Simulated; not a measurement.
Output of an unnamed-code run (abridged):

```
WARN dft: RAYON_NUM_THREADS=1 ignored (pool sized by the plan → 1); use --threads N
scf.n_bands auto-derived: 45 (N_el = 72.0; filled up to band 36; 44 by the electrons, moments and atoms)
Pseudopotentials: kind: paw
Pseudopotential: W, paw, valence charge 14
Pseudopotential: C, paw, valence charge 4
Crystal: 8 atoms, lattice volume = 177.078 Å³
Basis set: ecut = 420 eV, 3453 PW (Γ), exchange–correlation on 40×60×216 points (8 copies of the dense FFT grid, shifted against one another)
Bands: 45, of which v1, the nominal top of the filled ones, is band 36 counted from 1 (35 counted from 0)
Symmetry: 1 space group operations
Space group: P1 (ITA 1), of the structure as read, at distance tolerance 5.6e-5 Å
k-points: 36 of 70 (time reversal used)
Initial density: superposition of atomic densities (neutral atoms: chi_scale 0, normalization atom)
Initial wavefunctions: pseudopotential atomic-orbital guess
Eigensolver: davidson
Functional: x = pbe(κ = 0.804, μ = 0.2195149727645171), c = pbe(β = 0.06672455060314922)
SCF iter   1: F=—  HF=-42551.815668 eV  |F-HF|=—  |Δ(HF+E_count)|=         —  Δρ=1.08e-1  dr2=4.88e1  ethr=3.10e-3  ⟨swp⟩=7.4  Hψ=8026  notcnv=0
all-band conjugate gradients solve this SCF's bands
preconditioner: auto → LDOS
SCF iter   2: F=—  HF=-42556.496006 eV  |F-HF|=—  |Δ(HF+E_count)|=    4.68e0  Δρ=1.52e-1  dr2=6.85e1  ethr=3.10e-3  ⟨swp⟩=8.2  Hψ=5944  notcnv=0  defer=15
SCF iter   3: F=—  HF=-42543.901757 eV  |F-HF|=—  |Δ(HF+E_count)|=    1.26e1  Δρ=4.05e-2  dr2=3.59e0  ethr=3.10e-3  ⟨swp⟩=6.9  Hψ=5103  notcnv=0  defer=5
SCF iter   4: F=—  HF=-42543.220848 eV  |F-HF|=—  |Δ(HF+E_count)|=   6.81e-1  Δρ=9.38e-3  dr2=2.25e-1  ethr=3.10e-3  ⟨swp⟩=3.4  Hψ=3064  notcnv=0  defer=7
SCF iter   5: F=—  HF=-42543.180037 eV  |F-HF|=—  |Δ(HF+E_count)|=   4.08e-2  Δρ=1.77e-3  dr2=8.04e-3  ethr=3.13e-4  ⟨swp⟩=2.6  Hψ=3200  notcnv=0
SCF iter   6: F=—  HF=-42543.180578 eV  |F-HF|=—  |Δ(HF+E_count)|=   5.41e-4  Δρ=7.04e-4  dr2=1.92e-3  ethr=1.12e-5  ⟨swp⟩=3.0  Hψ=3444  notcnv=0
SCF iter   7: F=—  HF=-42543.180643 eV  |F-HF|=—  |Δ(HF+E_count)|=   6.50e-5  Δρ=2.78e-4  dr2=3.76e-4  ethr=2.67e-6  ⟨swp⟩=2.1  Hψ=2445  notcnv=0
SCF iter   8: F=—  HF=-42543.180668 eV  |F-HF|=—  |Δ(HF+E_count)|=   2.49e-5  Δρ=1.27e-4  dr2=1.30e-4  ethr=5.22e-7  ⟨swp⟩=2.0  Hψ=2272  notcnv=0
SCF iter   9: F=—  HF=-42543.180668 eV  |F-HF|=—  |Δ(HF+E_count)|=   3.42e-7  Δρ=8.01e-5  dr2=3.45e-5  ethr=1.81e-7  ⟨swp⟩=1.8  Hψ=1725  notcnv=0
SCF iter  10: F=—  HF=-42543.180669 eV  |F-HF|=—  |Δ(HF+E_count)|=   8.59e-7  Δρ=1.65e-5  dr2=8.65e-7  ethr=4.79e-8  ⟨swp⟩=2.1  Hψ=2207  notcnv=0
SCF iter  11: F=-42543.180669 eV  HF=-42543.180669 eV  |F-HF|=9.27e-9  |Δ(HF+E_count)|=   3.32e-8  Δρ=4.54e-6  dr2=7.73e-8  ethr=1.39e-10  ⟨swp⟩=12.4  Hψ=10598  notcnv=0
SCF 1 converged in 11 iterations: F = -42543.180669 eV  dr2 = 7.73e-8
SCF converged after 11 iterations
Free energy (F): -42543.180669 eV
Harris-Foulkes:  -42543.180669 eV  (|F-HF|=9.27e-9)
Internal energy: -42542.970680 eV  (E = F + TS)
E sigma→0 (E₀):  -42543.075674 eV
Entropy (-TS):   -0.209988 eV (-26.249 meV/atom)
Fermi energy:    7.428614 eV
--- Per-component energies (eV) ---
  E_band       = -1177.306599
  E_kinetic    = 2017.255869
  E_local      = -34657.345848  (includes V_loc(G=0)·N_el)
  E_nonlocal   = -8.633653
  E_hartree    = 16648.964292
  E_xc         = -1253.489367
  E_vxc        = -1150.265504  (∫ρ·V_xc dr)
  E_paw        = -34708.273366  (= ΣΔE_a)
  E_vpaw       = -676.268073  (= ΣTr[D̂ρ^β])
  E_aug_tail   = 0.000663  (compensation charges beyond the density's cutoff)
  E_ewald      = 9418.550730
  E_smearing   = -0.209988  (= −TS)
  E_closure    = -0.000000  (closes the sum)
  Σ components = -42543.180669   (vs F -42543.180669, Δ=0.00e0)
--- Forces (eV/Å), atoms counted from 1 ---
  atom   1  W     -0.13381498     0.29483553     1.56926849
  atom   2  W     -0.17932504    -0.59075376    -0.58311678
  atom   3  W      0.34323397    -0.24218655     0.04113158
  atom   4  W     -0.41547615     1.26190035    -0.06580608
  atom   5  C      0.25933675     0.10299147    -0.54263033
  atom   6  C      0.05190712     0.01938658    -0.60852492
  atom   7  C      0.07732979     0.30915731     0.79316465
  atom   8  C     -0.00319201    -1.15529076    -0.60368097
  max |Σ_I F_I| component: 1.94e-4 eV/Å
--- Stress (GPa, compression-positive) ---
       -3.555314       0.170912      -0.805356
        0.170912     -11.009409      -0.439499
       -0.805356      -0.439499      -2.921790
  P = ⅓ Tr σ = -5.8288 GPa (-58.288 kbar)
  The stress holds the Pulay correction. Without it, at fixed plane waves, as pw.x and ABINIT print it: P = -5.9323 GPa
--- Band table (eV; the first three rows and the last of 36) ---
  k-point 0: bands = ["-66.8725", "-66.7757", "-66.7152", "-66.5730", "-31.3731", "-31.2759", "-31.2074", "-31.0984", "-30.9967", "-30.8246", "-30.7649", "-30.7551", "-30.7182", "-30.6676", "-30.6659", "-30.5581", "-6.6100", "-5.0533", "-3.7526", [...]
  k-point 1: bands = ["-66.8721", "-66.7735", "-66.7168", "-66.5739", "-31.3832", "-31.3069", "-31.1900", "-31.1485", "-30.9570", "-30.8437", "-30.7782", "-30.7330", "-30.7099", "-30.6718", "-30.6548", "-30.5507", "-6.3713", "-4.8542", "-3.6604", [...]
  k-point 2: bands = ["-66.8711", "-66.7679", "-66.7209", "-66.5758", "-31.4137", "-31.3388", "-31.2508", "-31.1262", "-30.9711", "-30.8162", "-30.7995", "-30.7196", "-30.7039", "-30.6752", "-30.6245", "-30.5363", "-5.7102", "-4.3357", "-3.5548", [...]
  k-point 35: bands = ["-66.8446", "-66.7387", "-66.6946", "-66.5493", "-31.3823", "-31.3332", "-31.2925", "-31.2426", "-31.1855", "-31.1261", "-31.0323", "-30.9575", "-30.8361", "-30.7777", "-30.7354", "-30.6484", "-3.8691", "-3.8438", "-3.1631", [...]
```

The structure:

```xyz
8
Lattice="2.9166 0.0000 0.0000 -1.4583 3.8003 0.0000 0.0000 0.0000 15.9761" Properties=species:S:1:pos:R:3 pbc="T T T"
W      0.4874     0.4888     5.0059
W      0.4876     2.6353     6.8853
W      1.9399     0.9414     8.8018
W     -0.9181     3.0373    10.6568
C      1.9275     2.0991     5.3356
C      0.4811     0.4417     7.1858
C      0.4907     2.5661     9.0444
C      1.9804     0.8938    10.9887
```

Task: What input produced this log?

Result: Other spellings and defaults could give the same log, and not every line can be read from it. The input that was run (DFT, PBE, plane waves, PAW files):

Input for a build of the unnamed code from before 0.2:
```yaml
crystal:
  lattice:
    - [2.91659000, 0.00000000, 0.00000000]
    - [-1.45829500, 3.80030200, 0.00000000]
    - [0.00000000, 0.00000000, 15.97610000]
  atoms:
    - { symbol: W, position: [0.23143300, 0.12862800, 0.31333700] }
    - { symbol: W, position: [0.51388800, 0.69344400, 0.43097800] }
    - { symbol: W, position: [0.78896700, 0.24771300, 0.55093700] }
    - { symbol: W, position: [0.08483900, 0.79921700, 0.66704600] }
    - { symbol: C, position: [0.93703700, 0.55234500, 0.33397400] }
    - { symbol: C, position: [0.22307100, 0.11623900, 0.44978500] }
    - { symbol: C, position: [0.50587600, 0.67524100, 0.56612200] }
    - { symbol: C, position: [0.79660900, 0.23520200, 0.68782000] }
basis:
  ecutwfc: 420.0
kpoints:
  mp_grid: { grid: [10, 7, 1] }
hamiltonian:
  xc: pbe
  pseudopotentials: { paw: { folder: ./paw }, kind: paw }
scf:
  occupations: { method: fermi_dirac, width: 0.136 }
output:
  forces: true
  eigenvalues: true
  stress: true
```

The starting cell comes from a database of computed structures (which also holds hypothetical and non-ambient phases and stackings), without a prior relaxation at this level. The slab is cut from that crystal, and its faces are unrelaxed. Its atoms were displaced at random. Spin-orbit coupling is off. Spin polarisation is off. Forces in this geometry exceed 1 eV/Å.

The unnamed code is a quantum-chemistry and plane-wave program.
